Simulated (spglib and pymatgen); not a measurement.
Space group I-4 (No. 82); a = b = 5.4744 Å, c = 10.8414 Å, α = β = γ = 90.00°

```tsv
atom	site	symmetry	x	y	z
Al	2c	-4..	0.0000	0.5000	0.2500
In	2b	-4..	0.0000	0.0000	0.5000
Cu	2d	-4..	0.5000	0.0000	0.2500
Cu	2a	-4..	0.0000	0.0000	0.0000
S	8g	1	0.2575	0.2682	0.3668
```

Problem. State what symmetry allows for the dielectric, piezoelectric and elastic tensors.

Solution. 
- Point group: -4
- Centre of inversion: no
- Chiral (Sohncke) group: no
- Spontaneous polarisation: forbidden
- Dielectric tensor: 2 independent; non-zero ε11, ε22, ε33
- Piezoelectric tensor: 4 independent; non-zero d14, d15, d24, d25, d31, d32, d36
- Elastic tensor: 7 independent; non-zero C11, C12, C13, C16, C22, C23, C26, C33, C44, C55, C66

(Cartesian frame: a along x, b in the xy plane; Voigt indices.)

The structure is the DFT-relaxed one (GGA, GGA+U or r2SCAN) of Materials Project entry mp-1229077. By spglib and pymatgen, symprec 0.01 Å.
